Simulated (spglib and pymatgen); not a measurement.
Space group C2/m (No. 12); a = 12.5866 Å, b = 5.8580 Å, c = 7.4856 Å, α = 90.00°, β = 105.60°, γ = 90.00°

| atom | site | symmetry | x | y | z |
|---|---|---|---|---|---|
| Ba | 4i | m | 0.1528 | 0.0000 | 0.5380 |
| Ba | 2a | 2/m | 0.0000 | 0.0000 | 0.0000 |
| Ho | 4i | m | 0.3112 | 0.0000 | 0.1257 |
| Cu | 4i | m | 0.0901 | 0.5000 | 0.1995 |
| Pt | 2d | 2/m | 0.0000 | 0.5000 | 0.5000 |
| O | 8j | 1 | 0.4818 | 0.2201 | 0.2805 |
| O | 8j | 1 | 0.1841 | 0.2707 | 0.1250 |
| O | 4i | m | 0.3327 | 0.0000 | 0.4481 |

Q: With the formal charges Ba +2, Ho +3, Cu +2, Pt +4, O -2, give the electrostatic site potentials and the Ewald energy per formula unit.

A: Ewald energy -492.86 eV per Ba3Ho2Cu2PtO10 (-47554 kJ/mol). Potentials: Ba (4i) -17.95 V, Ba (2a) -19.89 V, Ho (4i) -31.01 V, Cu (4i) -23.39 V, Pt (2d) -40.08 V, O (8j at 0.482, 0.220, 0.281) 23.03 V, O (8j at 0.184, 0.271, 0.125) 20.05 V, O (4i) 22.39 V (zero of potential: the cell average). This is the point-charge term alone, without repulsion, polarisation or covalency.

Structure: Materials Project mp-558231, relaxed with DFT. Analysis: spglib and pymatgen, 0.01 Å.
